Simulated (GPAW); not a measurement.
# rock-salt (TiN)₁₋ₓ(TiC)ₓ at x = 0.125: the Ti K absorption edge

What does the Ti K edge look like in rock-salt (TiN)₁₋ₓ(TiC)ₓ at x = 0.125?

Calculated with GPAW 26.7.0; X-ray absorption from dipole matrix elements to empty bands, plane-wave PAW LDA.

## (1) Set-up

The cell holds 16 atoms: 8 Ti, 7 N and 1 C. Cell: a = 6.012 Å, b = 6.012 Å, c = 6.012 Å, α = 60.0°, β = 60.0°, γ = 60.0°. 16-atom rock-salt cell, 1 of 8 N sites taken by C at random, lattice constants typed for the ends and interpolated (Vegard).

## (2) Relaxation

The cell was built by hand, so its atoms are relaxed first: near-edge features follow bond lengths closely.

File relax.py:

```python
import numpy as np
from ase import Atoms
from ase.parallel import parprint, paropen
from gpaw import GPAW, PW, FermiDirac, Mixer, MixerDif, setup_paths
from ase.optimize import BFGS

atoms = Atoms('TiNTiNTiNTiCTiNTiNTiNTiN',
    cell=[[0, 4.251, 4.251],
     [4.251, 0, 4.251],
     [4.251, 4.251, 0]],
    scaled_positions=[[0.996542, 0.001818, 0.000464],
     [0.750862, 0.2492, 0.246195],
     [0.994857, 0.9994, 0.499836],
     [0.75323, 0.253794, 0.75153],
     [0.999054, 0.501706, 0.999778],
     [0.755545, 0.748192, 0.250272],
     [0.004248, 0.499004, 0.503633],
     [0.746563, 0.74973, 0.747824],
     [0.498413, 0.001338, 0.002118],
     [0.248197, 0.249173, 0.249401],
     [0.496668, 0.001123, 0.495993],
     [0.25139, 0.251174, 0.74969],
     [0.499695, 0.503153, 0.000825],
     [0.250369, 0.751092, 0.252266],
     [0.495779, 0.500755, 0.499106],
     [0.249542, 0.748079, 0.749366]],
    pbc=True)
atoms.calc = GPAW(legacy_gpaw=True, mode=PW(500, force_complex_dtype=True), xc='LDA', setups={},
    kpts={'size': (5, 5, 5), 'gamma': True}, occupations=FermiDirac(0.08),
    charge=0, mixer=Mixer(0.1, 5, 50), maxiter=150,
    convergence={'density': 0.0001, 'eigenstates': 1e-6}, txt='relax.txt')
steps = []
opt = BFGS(atoms, logfile='-')
opt.attach(lambda: steps.append([atoms.get_potential_energy(), float(np.linalg.norm(atoms.get_forces(), axis=1).max())]))
done = opt.run(fmax=0.05, steps=30)
out = dict(done=bool(done), steps=steps, frac=atoms.get_scaled_positions().tolist())
import json
with paropen('out.json', 'w') as f:
    json.dump(out, f)
```

Run with:

```
> OMP_NUM_THREADS=1 mpirun -n 4 gpaw python relax.py
```

Numbers of over 12 decimals in the logs are rounded to 6 here.

Log:

```text
Input parameters:
  convergence: {density: 0.0001,
                eigenstates: 1e-06}
  kpts: {gamma: True,
         size: (5, 5, 5)}
  maxiter: 150
  mixer: {backend: pulay,
          beta: 0.1,
          method: separate,
          nmaxold: 5,
          weight: 50}
  mode: {ecut: 500.0,
         force_complex_dtype: True,
         name: pw}
  occupations: {fixmagmom: False,
                name: fermi-dirac,
[...]
Fermi level: 11.75332

No gap
No difference between direct/indirect transitions

Forces in eV/Ang:
[...]
14 Ti    0.00187   -0.03276   -0.01685
 15 N    -0.00544    0.00420   -0.00684
Step     Time          Energy          fmax
BFGS:    0 02:08:17     -159.346730        0.636960
BFGS:    1 02:09:18     -159.377614        0.490439
BFGS:    2 02:10:29     -159.421942        0.132409
BFGS:    3 02:11:04     -159.423256        0.117542
BFGS:    4 02:11:50     -159.425987        0.043330
[key lines of the parts left out:]
Converged after 8 iterations.
Dipole moment: (0.982959, 1.498248, 1.178422) |e|*Ang
Free energy:   -159.425987
```

Elapsed: 6.7 min, on 4 MPI ranks of AMD EPYC 7B13 (Zen 3), shared host; peak memory 0.46 GiB; 27 min of CPU time.

In 4 steps the energy fell by 79 meV (energies extrapolated to zero smearing) and the largest force to 0.043 eV/Å. Atom 4 (N; the text counts from 1, the script from 0) is among those that moved most, by 0.04 Å.

## (3) The field without a hole

The ground state comes first: it tells whether the system has a gap, which decides how the excited electron is treated.

File scf.py:

```python
import numpy as np
from ase import Atoms
from ase.parallel import parprint, paropen
from gpaw import GPAW, PW, FermiDirac, Mixer, MixerDif, setup_paths
from gpaw.test import gen
setup_paths.insert(0, '.')
gen('Ti', name='nch1s', xcname='LDA', corehole=(1, 0, 0), write_xml=True)
from gpaw.mpi import world
world.barrier()

atoms = Atoms('TiNTiNTiNTiCTiNTiNTiNTiN',
    cell=[[0, 4.251, 4.251],
     [4.251, 0, 4.251],
     [4.251, 4.251, 0]],
    scaled_positions=[[0.9996698, 0.0005889, 0.9998705],
     [0.7491892, 0.2505899, 0.250011],
     [0.9971383, 0.9990576, 0.5014515],
     [0.7494151, 0.25033, 0.7498767],
     [0.9976464, 0.5029496, 0.9984022],
     [0.7494582, 0.7505029, 0.2497866],
     [0.9978501, 0.5019298, 0.5021625],
     [0.7496404, 0.7504196, 0.7499634],
     [0.5007378, 0.9994252, 0.9976315],
     [0.24936, 0.2507312, 0.2499587],
     [0.5011957, 0.9978822, 0.501516],
     [0.2496096, 0.2504117, 0.7498061],
     [0.5015472, 0.5022928, 0.9981679],
     [0.2495604, 0.7504908, 0.2498505],
     [0.4998675, 0.5003457, 0.4999696],
     [0.249341, 0.7506644, 0.7498111]],
    pbc=True)
atoms.calc = calc = GPAW(legacy_gpaw=True, mode=PW(500, force_complex_dtype=True), xc='LDA', setups={2: 'nch1s'},
    kpts={'size': (4, 4, 4), 'gamma': True}, occupations=FermiDirac(0.05),
    charge=0, mixer=Mixer(0.1, 5, 50), maxiter=150,
    convergence={'density': 0.0001, 'eigenstates': 1e-6}, txt='scf.txt')
energy = atoms.get_potential_energy() + calc.get_reference_energy()
ef = calc.get_fermi_level()
out = dict(energy=energy, fermi=ef, forces=atoms.get_forces().tolist())
parprint(f'all-electron energy {energy:.4f} eV, Fermi level {ef:.4f} eV')
ev = np.array([[calc.get_eigenvalues(k, s) for k in range(len(calc.get_ibz_k_points()))] for s in range(calc.get_number_of_spins())])
out['homo'], out['lumo'], out['counts'] = ev[ev < ef].max(), ev[ev > ef].min(), sorted(set((ev < ef).sum((0, 2)).tolist()))
out['filled'] = (ev[:, 0] < ef).sum(1).tolist()
import json
with paropen('out.json', 'w') as f:
    json.dump(out, f)
```

Run with:

```
> OMP_NUM_THREADS=1 mpirun -n 4 gpaw python scf.py
```

Log:

```text
Input parameters:
  convergence: {density: 0.0001,
                eigenstates: 1e-06}
  kpts: {gamma: True,
         size: (4, 4, 4)}
  maxiter: 150
  mixer: {backend: pulay,
          beta: 0.1,
          method: separate,
          nmaxold: 5,
          weight: 50}
  mode: {ecut: 500.0,
         force_complex_dtype: True,
         name: pw}
  occupations: {fixmagmom: False,
                name: fermi-dirac,
                width: 0.05}
  setups: {2: nch1s}

Initialize ...

[... PAW data sets ...]

Reference energy: -196706.516111  # eV

Spin-paired calculation

[... convergence settings ...]
Symmetries present (total): 1
  [... symmetry matrices ...]

64 k-points: 4 x 4 x 4 Monkhorst-Pack grid + [1/8,1/8,1/8]
36 k-points in the irreducible part of the Brillouin zone
       k-points in crystal coordinates                weights
   0:     0.00000000    0.00000000    0.00000000          1/64
   1:     0.00000000    0.00000000    0.25000000          2/64
   2:     0.00000000    0.00000000    0.50000000          1/64
   3:     0.00000000    0.25000000   -0.25000000          2/64
   4:     0.00000000    0.25000000    0.00000000          2/64
   5:     0.00000000    0.25000000    0.25000000          2/64
   6:     0.00000000    0.25000000    0.50000000          2/64
   7:     0.00000000    0.50000000    0.00000000          1/64
   8:     0.00000000    0.50000000    0.25000000          2/64
   9:     0.00000000    0.50000000    0.50000000          1/64
          ...
  35:     0.50000000    0.50000000    0.50000000          1/64

Wave functions: Plane wave expansion
  Cutoff energy: 500.000 eV
  Number of coefficients (min, max): 3839, 3928
  Pulay-stress correction: 0.000000 eV/Ang^3 (de/decut=0.000000)
  Using FFTW library
  Wavefunction extrapolation:
    Improved wavefunction reuse through dual PAW basis

Occupation numbers: Fermi-Dirac:
  width: 0.0500  # eV

Eigensolver
   Davidson(niter=2)

Densities:
  Coarse grid: 32*32*32 grid
  Fine grid: 64*64*64 grid
  Total Charge: 0.000000

Density mixing:
  Method: separate
  Backend: pulay
  Linear mixing parameter: 0.1
  old densities: 5
  Width of damping distribution: 1.1
  Damping of long wavelength oscillations: 50

[... Hamiltonian set-up ...]
Number of atoms: 16
Number of atomic orbitals: 136
Number of bands in calculation: 85
Number of valence electrons: 135
Bands to converge: occupied

... initialized

Initializing position-dependent things.

Density initialized from atomic densities
Creating initial wave functions:
  85 bands from LCAO basis set

                    Ti
                     Ti

               Ti   C    Ti
             N  TiTi
               N    Ti
        N    Ti   N

            N
             N
       N

Atomic positions and initial magnetic moments

Positions:
   0 Ti     4.252953    8.500046    4.252100    ( 0.0000,  0.0000,  0.0000)
   1 N      2.128054    4.247600    4.250061    ( 0.0000,  0.0000,  0.0000)
   2 Ti     6.378664    6.370505    8.485829    ( 0.0000,  0.0000,  0.0000)
   3 N      4.251879    6.373489    4.249916    ( 0.0000,  0.0000,  0.0000)
   4 Ti     6.382247    8.485203    6.379034    ( 0.0000,  0.0000,  0.0000)
   5 N      4.252231    4.247790    6.376335    ( 0.0000,  0.0000,  0.0000)
   6 Ti     4.268396    6.376554    6.375564    ( 0.0000,  0.0000,  0.0000)
[...]
13 N      4.252451    2.122996    4.251218    ( 0.0000,  0.0000,  0.0000)
  14 Ti     4.252340    4.250308    4.251906    ( 0.0000,  0.0000,  0.0000)
  15 N      6.378521    4.247396    4.251023    ( 0.0000,  0.0000,  0.0000)

Unit cell:
           periodic     x           y           z      points  spacing
  1. axis:    yes    0.000000    4.251000    4.251000    32     0.1534
  2. axis:    yes    4.251000    0.000000    4.251000    32     0.1534
  3. axis:    yes    4.251000    4.251000    0.000000    32     0.1534

  Lengths:   6.011822   6.011822   6.011822
  Angles:   60.000000  60.000000  60.000000

Effective grid spacing dv^(1/3) = 0.1674

iter:   1  -175.620112
iter:   2  -165.287405   -0.36  -0.96
iter:   3  -158.590397   +0.44  -1.09
iter:   4  -159.192992   -0.42  -1.61
iter:   5  -160.611436   -0.83  -1.60
iter:   6  -159.213845   -0.87  -1.43
iter:   7  -159.288702   -1.42  -2.57
iter:   8  -159.338930   -1.74  -2.61
iter:   9  -159.281701c  -2.29  -2.39
iter:  10  -159.316451c  -2.21  -2.97
iter:  11  -159.291377c  -3.48  -2.48
iter:  12  -159.278002c  -2.51  -2.64
iter:  13  -159.279842c  -3.05  -3.50
iter:  14  -159.279588c  -4.04  -3.40
iter:  15  -159.279629c  -4.45  -3.53
iter:  16  -159.279686c  -4.96  -3.68
iter:  17  -159.279557c  -4.27  -3.81
iter:  18  -159.279535c  -5.80  -3.70
iter:  19  -159.279632c  -4.91  -3.97
iter:  20  -159.279553c  -5.64  -4.13c
iter:  21  -159.279561c  -6.69c -4.32c

Converged after 21 iterations.

Dipole moment: (0.986903, 1.501164, 1.181739) |e|*Ang

Energy contributions relative to reference atoms: (reference = -196706.516111)

Kinetic:       +104.474240
Potential:     -111.730497
External:        +0.000000
XC:            -151.279872
Entropy (-ST):   -0.044154
Local:           -0.721355
SIC:             +0.000000
--------------------------
Free energy:   -159.301638
Extrapolated:  -159.279561

Showing only first 2 kpts
 Kpt  Band  Eigenvalues  Occupancy
  0    65     10.38142    2.00000
  0    66     10.38160    2.00000
  0    67     11.25601    1.99997
  0    68     11.25611    1.99997

  1    65     10.12894    2.00000
  1    66     10.34209    2.00000
  1    67     11.62583    1.95664
  1    68     11.62596    1.95653

Fermi level: 11.81630

No gap
No difference between direct/indirect transitions

Forces in eV/Ang:
  0 Ti    0.00225   -0.01491   -0.01632
  1 N    -0.01366    0.00803    0.01262
  2 Ti   -0.01193    0.02347    0.09021
  3 N     0.01737    0.00755    0.01829
  4 Ti   -0.02532    0.07228   -0.01221
  5 N     0.00935    0.00759    0.00563
  6 Ti   -0.09424   -0.00565    0.01328
[...]
13 N     0.00812   -0.00220   -0.00213
 14 Ti    0.00211   -0.03487   -0.01945
 15 N    -0.00365    0.01199   -0.00152
Scalar-relativistic atomic LDA calculation for Ti (Titanium, Z=22)
Core hole in 1s state (1s occupation: 2.0)
600 radial gridpoints.
|------------------------------------------------|
|------------------------------------------------|
[... the atom generator's iteration count ...]

Energy contributions:
-------------------------
Kinetic:     +858.169401
XC:           -40.035523
Potential:  -1669.760805
-------------------------
Total:       -851.626927

state      eigenvalue         ekin         rmax
-----------------------------------------------
1s^2.0 :  -178.412898   235.142209        0.046
2s^2.0 :   -19.674824    40.676506        0.270
2p^6.0 :   -16.315972    39.591103        0.219
3s^2.0 :    -2.287902     8.427789        0.869
3p^6.0 :    -1.425558     7.161594        0.900
3d^2.0 :    -0.164024     3.704740        0.977
4s^2.0 :    -0.168799     0.875365        2.882
4p^0.0 :    -0.056429     0.465286        3.811
-----------------------------------------------
(units: Bohr and Hartree)

Generating PAW setup
Kinetic energy of the core from tauc = 793.509929
Cutoffs:
rc(s)=2.400
rc(p)=2.000
rc(d)=2.000
rc(vbar)=1.800
rc(comp)=2.300
rc(nct)=2.400

Kinetic energy of the core states: 789.184048
Charge: 0.0
Core electrons: 10.0
Valence electrons: 12.0
Pseudo-core charge: 0.000001
Shape function alpha=1.890
Pseudo-electron charge 6.382666
state    eigenvalue         norm
--------------------------------
3s(2) :    -2.287902     0.302066
4s(2) :    -0.168799     0.990650
3p(6) :    -1.425558     0.436626
4p(0) :    -0.056429     0.981035
3d(2) :    -0.164024     0.588737
*d    :     0.835976
--------------------------------

Diagonalizing with gridspacing h=0.050

state   all-electron     PAW
-------------------------------
3s:      -2.287902    -2.288205
3p:      -1.425558    -1.426242
3d:      -0.164024    -0.164519
*f:                    0.065395
-------------------------------
all-electron energy -196865.7957 eV, Fermi level 11.8163 eV
```

Wall time 91 s (4 MPI ranks); peak memory 0.4 GiB.

The mesh shows no gap, so the system is treated as a metal and the core electron is put at the Fermi level (neutral cell).

## (4) Reference energy of the cell

The photon energy needs a difference of total energies, so the cell and mesh of the coming hole run are first run without a hole.

Edit scf.py of step 3 so:

```diff
@@ -32,3 +32,3 @@
 atoms.calc = calc = GPAW(legacy_gpaw=True, mode=PW(500, force_complex_dtype=True), xc='LDA', setups={2: 'nch1s'},
-    kpts={'size': (4, 4, 4), 'gamma': True}, occupations=FermiDirac(0.05),
+    kpts={'size': (5, 5, 5), 'gamma': True}, occupations=FermiDirac(0.1),
     charge=0, mixer=Mixer(0.1, 5, 50), maxiter=150,
```

Log:

```text
Input parameters:
  convergence: {density: 0.0001,
                eigenstates: 1e-06}
  kpts: {gamma: True,
         size: (5, 5, 5)}
  maxiter: 150
  mixer: {backend: pulay,
          beta: 0.1,
          method: separate,
          nmaxold: 5,
          weight: 50}
  mode: {ecut: 500.0,
         force_complex_dtype: True,
         name: pw}
  occupations: {fixmagmom: False,
                name: fermi-dirac,
[...]
4s(2) :    -0.168799     0.990650
3p(6) :    -1.425558     0.436626
4p(0) :    -0.056429     0.981035
3d(2) :    -0.164024     0.588737
*d    :     0.835976
--------------------------------

Diagonalizing with gridspacing h=0.050

state   all-electron     PAW
-------------------------------
3s:      -2.287902    -2.288205
3p:      -1.425558    -1.426242
3d:      -0.164024    -0.164519
*f:                    0.065395
-------------------------------
all-electron energy -196865.8878 eV, Fermi level 11.7562 eV
[key lines of the parts left out:]
Converged after 22 iterations.
Dipole moment: (0.983712, 1.498175, 1.178644) |e|*Ang
Free energy:   -159.455127
Fermi level: 11.75624
```

Run time: 2.7 min. Hardware: 4 MPI ranks; peak memory 0.46 GiB.

Reference energy: -196865.888 eV with the cores included.

(Continued in part 2 of 3.)

[Banner, clock and machine lines of the logs are left out without a mark of their own.]

[Logs are printed without paths, hosts, clocks, repeated set-up lines and the standing remarks that a program may print on its own settings, such as how far it seeks lower states.]

[Hosts, paths, dates, database ids (printed as entryN), source tags and the programs' standing remarks are cut or masked in the printed files.]

[Lists of maxima count a maximum above −3 eV only where it reaches 4 % of the highest in the window and stands out from its surroundings by 2 % of it (1.5 % where it reaches 55 %); shoulders and weaker maxima are passed over, and of the rest the first, up to two pre-edge ones and the few strongest are named.]
